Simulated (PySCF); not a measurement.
Gas-phase reaction: GeH₄ + 2 O ⇌ GeO₂ + 2 H₂

Computed with PySCF and rigid-rotor harmonic-oscillator thermochemistry at 1 bar. † marks an energy on the PBE0/def2-TZVP geometry and frequencies; other levels use their own. CCSD(T) freezes the core. Open shells (unrestricted): O (multiplicity 3, electronic degeneracy 9); the rest are closed-shell singlets. Spin-orbit splitting is ignored; it lowers the true energy and changes the entropy of O. B3LYP is the form with VWN-RPA correlation. Ge: all electrons, no relativistic terms. GeO₂: computed as isolated molecules; such fragments, hydroxides, amides, oligomers or adducts are transient or little studied in the gas. CCSD(T) isn't extrapolated to the basis-set limit; its ΔH°(298 K) is -535.1 kJ in def2-SVP and -615.6 kJ in def2-TZVPP. The harmonic model lacks anharmonicity and excited electronic states, which grow with temperature; levels with a mode under 35 cm⁻¹ are left out. Warning, large T1 diagnostic: GeO₂ (CCSD(T)/def2-SVP†).

ΔH° and ΔS° at 298 K: B3LYP/def2-TZVP† -641 kJ, -35 J/K; CCSD(T)/def2-SVP† -535 kJ, -35 J/K; M06-2X/def2-TZVP† -654 kJ, -35 J/K; PBE/def2-SVP -705 kJ, -33 J/K; PBE0/def2-QZVP† -612 kJ, -35 J/K.

Problem. With the heat capacities included, give log10 K (1 bar) at 800, 1000, 1200, 1400, 1800 K from B3LYP/def2-TZVP†, CCSD(T)/def2-SVP†, M06-2X/def2-TZVP†, PBE/def2-SVP, PBE0/def2-QZVP†.

Solution. 
```tsv
T (K)	B3LYP/def2-TZVP†	CCSD(T)/def2-SVP†	M06-2X/def2-TZVP†	PBE/def2-SVP	PBE0/def2-QZVP†
800	40.3	33.3	41.1	44.6	38.3
1000	31.9	26.4	32.6	35.4	30.4
1200	26.4	21.7	26.9	29.3	25.1
1400	22.4	18.4	22.8	24.9	21.3
1800	17.0	13.9	17.4	19.0	16.2
```
